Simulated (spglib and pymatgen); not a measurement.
Space group P-1 (No. 2); a = 4.987 Å, b = 7.284 Å, c = 8.009 Å, α = 66.35°, β = 87.01°, γ = 77.02°

| atom | site | symmetry | x | y | z |
|---|---|---|---|---|---|
| Dy | 2i | 1 | 0.0452 | 0.7696 | 0.4519 |
| Cu | 1a | -1 | 0.0000 | 0.0000 | 0.0000 |
| Ge | 2i | 1 | 0.4596 | 0.1679 | 0.2232 |
| Ge | 2i | 1 | 0.5805 | 0.6169 | 0.2049 |
| O | 2i | 1 | 0.2256 | 0.0668 | 0.3877 |
| O | 2i | 1 | 0.2115 | 0.4245 | 0.6089 |
| O | 2i | 1 | 0.5840 | 0.3435 | 0.2900 |
| O | 2i | 1 | 0.2661 | 0.3079 | 0.0104 |
| O | 2i | 1 | 0.2543 | 0.7753 | 0.1936 |
| O | 2i | 1 | 0.2488 | 0.0079 | 0.7969 |

**Question.** List the strongest reflections for Cu Kα radiation (λ = 1.54184 Å).

**Answer.** Simulated powder pattern, Cu Kα, λ = 1.54184 Å (kinematic, ideal powder, no thermal factors, no anomalous dispersion; the 30 strongest lines at most, above 1 %, up to 2θ = 90°):

| 2θ (°) | d (Å) | I/Imax (%) | hkl |
|---|---|---|---|
| 12.08 | 7.329 | 37 | (001) |
| 20.24 | 4.387 | 8.0 | (110) |
| 21.52 | 4.129 | 34 | (-1 0 1) |
| 22.39 | 3.971 | 23 | (101) |
| 25.12 | 3.545 | 40 | (-1 1 1)+(021) |
| 27.42 | 3.252 | 17 | (020) |
| 27.67 | 3.224 | 100 | (121) |
| 28.48 | 3.133 | 11 | (022) |
| 29.92 | 2.987 | 44 | (-1 0 2) |
| 30.48 | 2.933 | 8.9 | (-1 1 2) |
| 31.20 | 2.867 | 61 | (102) |
| 33.63 | 2.665 | 13 | (013) |
| 34.35 | 2.610 | 31 | (0 -2 1) |
| 34.48 | 2.601 | 24 | (-1 2 1) |
| 35.36 | 2.538 | 8.4 | (1 1 -2) |
| 36.08 | 2.490 | 22 | (023) |
| 36.51 | 2.461 | 12 | (210) |
| 37.03 | 2.428 | 15 | (200) |
| 45.84 | 1.979 | 8.2 | (2 2 -1) |
| 48.96 | 1.860 | 20 | (223) |
| 49.76 | 1.832 | 7.2 | (004)+(230) |
| 51.56 | 1.772 | 15 | (042)+(-2 2 2) |
| 52.09 | 1.756 | 18 | (-2 1 3) |
| 55.45 | 1.657 | 7.2 | (140) |
| 56.55 | 1.627 | 8.8 | (2 -2 1) |
| 57.09 | 1.613 | 8.4 | (-1 3 4) |
| 57.13 | 1.612 | 11 | (242) |
| 58.60 | 1.575 | 8.5 | (144) |
| 61.69 | 1.504 | 7.9 | (-3 1 1) |
| 62.80 | 1.480 | 9.6 | (3 1 -2) |

Structure: Materials Project mp-22196, relaxed with DFT. Worked out with spglib and pymatgen to 0.01 Å.
